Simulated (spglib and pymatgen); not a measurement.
## Rb2As2Pd in Cmcm

Space group Cmcm (No. 63); a = 6.762 Å, b = 14.798 Å, c = 6.180 Å, α = 90.00°, β = 90.00°, γ = 90.00°

| atom | site | symmetry | x | y | z |
|---|---|---|---|---|---|
| Rb | 4c | m2m | 0.0000 | 0.2066 | 0.7500 |
| Rb | 4c | m2m | 0.0000 | 0.4166 | 0.2500 |
| As | 8g | ..m | 0.1780 | 0.1065 | 0.2500 |
| Pd | 4a | 2/m.. | 0.0000 | 0.0000 | 0.0000 |

Do the factor-group analysis of the Γ-point phonons.

Point group mmm, 10 atoms in the primitive cell, 30 modes. Γ = 4Ag + 4B1g + B2g + 3B3g + 2Au + 5B1u + 6B2u + 5B3u. Acoustic: B1u + B2u + B3u. IR active: 4B1u + 5B2u + 4B3u. Raman active: 4Ag + 4B1g + B2g + 3B3g. Silent: 2Au. (Labels as in phonopy's character tables, standard setting.)

Coordinates from mp-1205560 of the Materials Project (computed, not measured). (spglib and pymatgen; tolerance 0.01 Å.)
